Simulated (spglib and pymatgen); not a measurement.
Space group P6₃/mmc (No. 194); a = 4.710 Å, b = 4.710 Å, c = 7.501 Å, α = 90.00°, β = 90.00°, γ = 120.00°

| atom | site | symmetry | x | y | z |
|---|---|---|---|---|---|
| Si | 2a | -3m. | 0.0000 | 0.0000 | 0.0000 |
| Ni | 6h | mm2 | 0.1692 | 0.3384 | 0.2500 |
| W | 4f | 3m. | 0.6667 | 0.3333 | 0.0642 |

Problem. How many optical modes are there at Γ, of which symmetry, and which show in IR and Raman spectra?

Solution. Point group 6/mmm, 12 atoms in the primitive cell, 36 modes. Γ = 2A1g + A2g + 2B1g + 2E1g + 3E2g + 3A2u + B1u + 3B2u + 4E1u + 3E2u. Acoustic: A2u + E1u. IR active: 2A2u + 3E1u. Raman active: 2A1g + 2E1g + 3E2g. Silent: A2g + 2B1g + B1u + 3B2u + 3E2u. (Labels as in phonopy's character tables, standard setting.)

Problem. Which tensor components does the point group allow?

Solution. 
| Quantity | Value |
|---|---|
| Point group | 6/mmm |
| Centre of inversion | yes |
| Chiral (Sohncke) group | no |
| Spontaneous polarisation | forbidden |
| Dielectric tensor | 2 independent; non-zero ε11, ε22, ε33 |
| Piezoelectric tensor | all zero |
| Elastic tensor | 5 independent; non-zero C11, C12, C13, C22, C23, C33, C44, C55, C66 |

(Cartesian frame: a along x, b in the xy plane; Voigt indices.)

Structure: Materials Project mp-1219226, relaxed with DFT. (spglib and pymatgen; tolerance 0.01 Å.)
